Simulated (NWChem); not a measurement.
Species: CH$_{3}$IOTe; SMILES I[Te]OC

```xyz
7

Te     0.6181     1.0278    -0.0271
I     -0.0557    -1.6039     0.0113
O     -1.0943     1.8337     0.5698
C     -2.1671     1.8710    -0.3396
H     -2.5331     0.8585    -0.5896
H     -2.9834     2.4176     0.1593
H     -1.9137     2.3935    -1.2796
```
Atoms are numbered in this order, from 1.

All runs: NWChem. Structure relaxed at the PBE0/def2-SVP level. def2 effective core potentials on Te, I; no spin-orbit coupling.

For level PBE/STO-3G (all-electron, non-relativistic):

```yaml
highest occupied level (eV): -2.70
orbital gap (eV): 2.63
dipole (D): 2.02
```

Estimate the same quantities for level PBE/def2-SVP (core potentials).


* **highest occupied level (eV)**: -5.07
* **orbital gap (eV)**: 1.75
* **dipole (D)**: 1.53
